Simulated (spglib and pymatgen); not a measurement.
Space group I4/mmm (No. 139); a = 3.0778 Å, b = 3.0778 Å, c = 14.2862 Å, α = 90.00°, β = 90.00°, γ = 90.00°

| atom | site | symmetry | x | y | z |
|---|---|---|---|---|---|
| Al | 2a | 4/mmm | 0.0000 | 0.0000 | 0.0000 |
| Al | 4e | 4mm | 0.0000 | 0.0000 | 0.1938 |
| Ru | 4e | 4mm | 0.0000 | 0.0000 | 0.3941 |

### Question
Generate every atomic position in the conventional cell.

### Answer
10 atoms, in fractional coordinates:

| atom | x | y | z |
|---|---|---|---|
| Al | 0.0000 | 0.0000 | 0.0000 |
| Al | 0.5000 | 0.5000 | 0.5000 |
| Al | 0.0000 | 0.0000 | 0.1938 |
| Al | 0.0000 | 0.0000 | 0.8062 |
| Al | 0.5000 | 0.5000 | 0.3062 |
| Al | 0.5000 | 0.5000 | 0.6938 |
| Ru | 0.0000 | 0.0000 | 0.3941 |
| Ru | 0.0000 | 0.0000 | 0.6059 |
| Ru | 0.5000 | 0.5000 | 0.1059 |
| Ru | 0.5000 | 0.5000 | 0.8941 |

Structure: Materials Project mp-1070580, relaxed with DFT. Worked out with spglib and pymatgen to 0.01 Å.
